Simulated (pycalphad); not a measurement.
All values are pycalphad results on the COST 507 light-alloy database (1999) (1 atm), not direct measurements. The data set is of 1999 and partly superseded. Not assessed as a whole: an extrapolation from subsystems, which can miss ternary compounds. Phase fractions are per mole of atoms.

Q: Give the equilibrium state of Al-2.155Mg-6.185Cr (wt.%) at 577 °C.

A: 
```
T = 850.00 K, P = 101325 Pa, N = 1 mol of atoms
G = -36121 J/mol, H = 12766 J/mol, S = 57.51 J/(mol K)  (SER reference)
chemical potentials (J/mol): Al -33208, Mg -55493, Cr -104874
phase             fraction      x(Al)      x(Mg)      x(Cr)
FCC_A1              0.7607     0.9662     0.0323     0.0014
AL13CR2             0.2393     0.8667       none     0.1333
```

Q: Give the equilibrium state of Al-2.155Mg-6.185Cr (wt.%) at 657 °C.

A: 
```
T = 930.00 K, P = 101325 Pa, N = 1 mol of atoms
G = -41012 J/mol, H = 23018 J/mol, S = 68.85 J/(mol K)  (SER reference)
chemical potentials (J/mol): Al -37865, Mg -71350, Cr -108266
phase             fraction      x(Al)      x(Mg)      x(Cr)
LIQUID              0.7578     0.9666     0.0325   0.000932
AL13CR2             0.2422     0.8667       none     0.1333
```

Database names, with the compositions (at.%) that they take in these runs: AL13CR2: Al 87 Cr 13. FCC_A1 is fcc. An entry "none" or "no" means that the model of the phase leaves that element out.
